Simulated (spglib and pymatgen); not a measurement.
Space group R3m, hexagonal axes (No. 160); a = b = 4.2906 Å, c = 131.0520 Å, α = β = 90.00°, γ = 120.00°

| atom | site | symmetry | x | y | z |
|---|---|---|---|---|---|
| Cd | 3a | 3m | 0.0000 | 0.0000 | 0.9306 |
| Cd | 3a | 3m | 0.0000 | 0.0000 | 0.7639 |
| Cd | 3a | 3m | 0.0000 | 0.0000 | 0.3750 |
| Cd | 3a | 3m | 0.0000 | 0.0000 | 0.3194 |
| Cd | 3a | 3m | 0.0000 | 0.0000 | 0.2083 |
| Cd | 3a | 3m | 0.0000 | 0.0000 | 0.1527 |
| I | 3a | 3m | 0.0000 | 0.0000 | 0.9992 |
| I | 3a | 3m | 0.0000 | 0.0000 | 0.8881 |
| I | 3a | 3m | 0.0000 | 0.0000 | 0.8325 |
| I | 3a | 3m | 0.0000 | 0.0000 | 0.6952 |
| I | 3a | 3m | 0.0000 | 0.0000 | 0.6397 |
| I | 3a | 3m | 0.0000 | 0.0000 | 0.5842 |
| I | 3a | 3m | 0.0000 | 0.0000 | 0.5286 |
| I | 3a | 3m | 0.0000 | 0.0000 | 0.4731 |
| I | 3a | 3m | 0.0000 | 0.0000 | 0.4175 |
| I | 3a | 3m | 0.0000 | 0.0000 | 0.2770 |
| I | 3a | 3m | 0.0000 | 0.0000 | 0.1103 |
| I | 3a | 3m | 0.0000 | 0.0000 | 0.0547 |

Task: Decompose the zone-centre vibrations into irreducible representations and say which are IR or Raman active.

Result: Point group 3m, 18 atoms in the primitive cell, 54 modes. Γ = 18A1 + 18E. Acoustic: A1 + E. IR active: 17A1 + 17E. Raman active: 17A1 + 17E. Silent: none. (Labels as in phonopy's character tables, standard setting.)

Structure: Materials Project mp-1188728, relaxed with DFT. (spglib and pymatgen; tolerance 0.01 Å.)
